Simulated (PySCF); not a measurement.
Gas-phase reaction: 2 (H₂SiO)₃ = 2 c-Si₃H₆ + 3 O₂

Energies from PySCF, thermal terms from the rigid-rotor harmonic-oscillator model, ideal gas at 1 bar. † marks an energy on the PBE0/def2-TZVP geometry and frequencies; other levels use their own. 6-31G* has spherical d functions here. Open shells (unrestricted): O₂ (multiplicity 3); the rest are closed-shell singlets. B3LYP is the form with VWN-RPA correlation. (H₂SiO)₃, c-Si₃H₆: computed as isolated molecules; such fragments, hydroxides, amides, oligomers or adducts are transient or little studied in the gas. The harmonic model lacks anharmonicity and excited electronic states, which grow with temperature; levels with a mode under 35 cm⁻¹ are left out. Soft modes under 120 cm⁻¹ make the harmonic entropy rough for (H₂SiO)₃.

ΔH° and ΔS° at 298 K: B3LYP/6-31G* 2550 kJ, 511 J/K; B3LYP/def2-TZVP† 2743 kJ, 527 J/K; BLYP/def2-TZVP† 2606 kJ, 527 J/K.

Q: With the heat capacities included, give log10 K (1 bar) at 600, 1000, 1200, 1600, 2500 K from B3LYP/6-31G*, B3LYP/def2-TZVP†, BLYP/def2-TZVP†.

A: 
```
T (K)  B3LYP/6-31G*  B3LYP/def2-TZVP†  BLYP/def2-TZVP†
-----  ------------  ----------------  ---------------
600          -195.0            -210.9           -199.0
1000         -106.1            -115.3           -108.1
1200          -83.9             -91.4            -85.4
1600          -56.2             -61.7            -57.2
2500          -26.6             -29.8            -26.9
```
